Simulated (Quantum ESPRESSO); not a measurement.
**Electric field gradients in Cs₂NaScI₆**

```xyz
10
Lattice="0.0000 6.0130 6.0130 6.0130 0.0000 6.0130 6.0130 6.0130 0.0000" Properties=species:S:1:pos:R:3 pbc="T T T"
Cs     9.0195     9.0195     9.0195
Cs     3.0065     3.0065     3.0065
Na     6.0130     6.0130     6.0130
Sc     0.0000     0.0000     0.0000
I      2.8907     6.0130     6.0130
I      9.1354     6.0130     6.0130
I      6.0130     2.8907     6.0130
I      6.0130     9.1354     6.0130
I      6.0130     6.0130     2.8907
I      6.0130     6.0130     9.1354
```
The geometry is a computed Materials Project entry, not a measured one. It is Cs2NaScI6 in Fm-3m; whether this form has been observed was not checked. Stability against distortions was not tested. The run has no spin polarisation.

Principal values are ordered |Vxx| ≤ |Vyy| ≤ |Vzz|, η = (Vxx − Vyy)/Vzz, and C_Q = eQVzz/h is given by its size. Cores are frozen. I had no test against all-electron runs. Spin–orbit coupling is left out, a limit on I. The structure is static (0 K, no zero-point motion).

Quadrupole moments taken as inputs (sizes, barn, from the tables of PySCF and pymatgen): ¹³³Cs 0.00343, ²³Na 0.104, ⁴⁵Sc 0.22, ¹²⁷I 0.696.

### Question
What do the calculations give at each independent site (field gradients by PBE PAW (JTH datasets; density from pw.x of a modified build of Quantum ESPRESSO, gradients reconstructed from it by a script), 30 Ha, k-mesh 4×4×4 through Γ)?

### Answer
```tsv
site	site symmetry	Vzz (10²¹ V/m²)	η_Q	∣C_Q∣ (MHz)
Cs (atoms 1, 2)	-43m	0	–	0 (¹³³Cs)
Na (atom 3)	m-3m	0	–	0 (²³Na)
Sc (atom 4)	m-3m	0	–	0 (⁴⁵Sc)
I (atoms 5, 6, 7, 8, 9, 10)	4mm	22.08	0.00	372 (¹²⁷I)
```
